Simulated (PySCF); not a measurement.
C$_{4}$H$_{4}$N$_{2}$ (SMILES N#CC1=NCC1), singlet, geometry from GFN2-xTB; DF-CAMB3LYP/pcseg-1 in PySCF.

PySCF was given this input:
```python
from pyscf import gto, scf, dft

mol = gto.M(
    atom='''
N     2.573791    0.354048   -0.573657
C     1.463024    0.153041   -0.369731
C     0.104268   -0.040424   -0.072821
N    -0.747440   -0.887764   -0.544029
C    -1.817024   -0.357469    0.307646
C    -0.812316    0.665121    0.884355
H    -2.196426   -1.103573    1.004099
H    -2.640517    0.053653   -0.274163
H    -0.565349    0.552973    1.938349
H    -1.009879    1.711342    0.658824
''',
    basis='pcseg-1',
    charge=0,
    spin=0,
    verbose=4,
    max_memory=1800,
)

mf = dft.RKS(mol)
mf.xc = 'camb3lyp'
mf = mf.density_fit(auxbasis='def2-universal-jkfit')
mf.kernel()
```

The log (banner, timings and long lists left out):

```
PySCF version 2.14.0

[INPUT] verbose = 4
[INPUT] num. atoms = 10
[INPUT] num. electrons = 42
[INPUT] charge = 0
[INPUT] spin (= nelec alpha-beta = 2S) = 0
[INPUT] symmetry False subgroup None
[INPUT] Mole.unit = angstrom
[INPUT] Symbol           X                Y                Z      unit          X                Y                Z       unit  Magmom
[INPUT]  1 N      2.573791000000   0.354048000000  -0.573657000000 AA    4.863760091870   0.669053754950  -1.084054619440 Bohr   0.0
[INPUT]  2 C      1.463024000000   0.153041000000  -0.369731000000 AA    2.764714673666   0.289205575830  -0.698690329762 Bohr   0.0
[INPUT]  3 C      0.104268000000  -0.040424000000  -0.072821000000 AA    0.197037963556  -0.076390288859  -0.137611746117 Bohr   0.0
[INPUT]  4 N     -0.747440000000  -0.887764000000  -0.544029000000 AA   -1.412456894545  -1.677630823248  -1.028065813821 Bohr   0.0
[INPUT]  5 C     -1.817024000000  -0.357469000000   0.307646000000 AA   -3.433677721762  -0.675518508022   0.581366683318 Bohr   0.0
[INPUT]  6 C     -0.812316000000   0.665121000000   0.884355000000 AA   -1.535054766602   1.256896529697   1.671188746890 Bohr   0.0
[INPUT]  7 H     -2.196426000000  -1.103573000000   1.004099000000 AA   -4.150643592874  -2.085450728465   1.897472111950 Bohr   0.0
[INPUT]  8 H     -2.640517000000   0.053653000000  -0.274163000000 AA   -4.989853957258   0.101389475761  -0.518092983489 Bohr   0.0
[INPUT]  9 H     -0.565349000000   0.552973000000   1.938349000000 AA   -1.068354774797   1.044967524279   3.662948743825 Bohr   0.0
[INPUT] 10 H     -1.009879000000   1.711342000000   0.658824000000 AA   -1.908394728950   3.233967685465   1.244996924290 Bohr   0.0

nuclear repulsion = 196.064125292222
number of shells = 26
number of NR pGTOs = 178
number of NR cGTOs = 104
basis = pcseg-1
ecp = {}

******** <class 'pyscf.df.df_jk.DFRKS'> ********
method = DFRKS
initial guess = minao
damping factor = 0
level_shift factor = 0
DIIS = <class 'pyscf.scf.diis.CDIIS'>
diis_start_cycle = 1
diis_space = 8
diis_damp = 0
SCF conv_tol = 1e-09
SCF conv_tol_grad = None
SCF max_cycles = 50
direct_scf = False
XC library pyscf.dft.libxc version 7.1.2
    S. Lehtola, C. Steigemann, M. J. T. Oliveira, and M. A. L. Marques,  SoftwareX 7, 1–5 (2018)
XC functionals = camb3lyp
    T. Yanai, D. P. Tew, and N. C. Handy,  Chem. Phys. Lett. 393, 51 (2004)
radial grids:
    Treutler-Ahlrichs [JCP 102, 346 (1995); DOI:10.1063/1.469408] (M4) radial grids

becke partition: Becke, JCP 88, 2547 (1988); DOI:10.1063/1.454033
pruning grids: <function nwchem_prune>
grids dens level: 3
symmetrized grids: False
atomic radii adjust function: <function treutler_atomic_radii_adjust>
small_rho_cutoff = 0
Set gradient conv threshold to 3.16228e-05
Initial guess from minao.
tot grids = 123512
******** <class 'pyscf.df.df.DF'> ********
auxbasis = def2-universal-jkfit
Create RSH-DF object <pyscf.df.df.DF object> for omega=0.33
******** <class 'pyscf.df.df.DF'> ********
auxbasis = auxmol.basis = def2-universal-jkfit
init E= -265.168045918332
  HOMO = -0.298087030410425  LUMO = -0.10251152573773  gap/eV = 5.32188
cycle= 1 E= -264.001204889462  delta_E= 1.17  |g|= 0.512  |ddm|= 3.53
  HOMO = -0.335441882283457  LUMO = -0.0432948334636989  gap/eV = 7.94973
cycle= 2 E= -263.891470520803  delta_E= 0.11  |g|= 0.921  |ddm|= 1.36
  HOMO = -0.351635828509231  LUMO = -0.0344203058515147  gap/eV = 8.63187
cycle= 3 E= -264.069382666613  delta_E= -0.178  |g|= 0.0507  |ddm|= 0.81
  HOMO = -0.360938407559614  LUMO = -0.0324909812553105  gap/eV = 8.93751
cycle= 4 E= -264.06951008912  delta_E= -0.000127  |g|= 0.0488  |ddm|= 0.0843
  HOMO = -0.356149452735159  LUMO = -0.0313245925757726  gap/eV = 8.83893
cycle= 5 E= -264.070002272736  delta_E= -0.000492  |g|= 0.0126  |ddm|= 0.049
  HOMO = -0.357969813041931  LUMO = -0.0320071421718429  gap/eV = 8.86990
cycle= 6 E= -264.070034792936  delta_E= -3.25e-05  |g|= 0.00324  |ddm|= 0.0149
  HOMO = -0.357585763484472  LUMO = -0.0316939570416639  gap/eV = 8.86797
cycle= 7 E= -264.070037919978  delta_E= -3.13e-06  |g|= 0.000846  |ddm|= 0.00444
  HOMO = -0.357706384224323  LUMO = -0.0317131450937791  gap/eV = 8.87073
cycle= 8 E= -264.070038151479  delta_E= -2.32e-07  |g|= 0.000215  |ddm|= 0.00176
  HOMO = -0.357750257287228  LUMO = -0.0317359771195092  gap/eV = 8.87130
cycle= 9 E= -264.070038166421  delta_E= -1.49e-08  |g|= 8.45e-05  |ddm|= 0.000353
  HOMO = -0.357746309570653  LUMO = -0.0317262188226346  gap/eV = 8.87146
cycle= 10 E= -264.07003816893  delta_E= -2.51e-09  |g|= 1.74e-05  |ddm|= 0.000144
  HOMO = -0.357747952822294  LUMO = -0.0317271269324215  gap/eV = 8.87148
cycle= 11 E= -264.070038169123  delta_E= -1.92e-10  |g|= 5.04e-06  |ddm|= 4.29e-05
  HOMO = -0.357749092325153  LUMO = -0.031727641853768  gap/eV = 8.87150
Extra cycle  E= -264.070038169136  delta_E= -1.34e-11  |g|= 4.16e-06  |ddm|= 1.11e-05
converged SCF energy = -264.070038169136
```
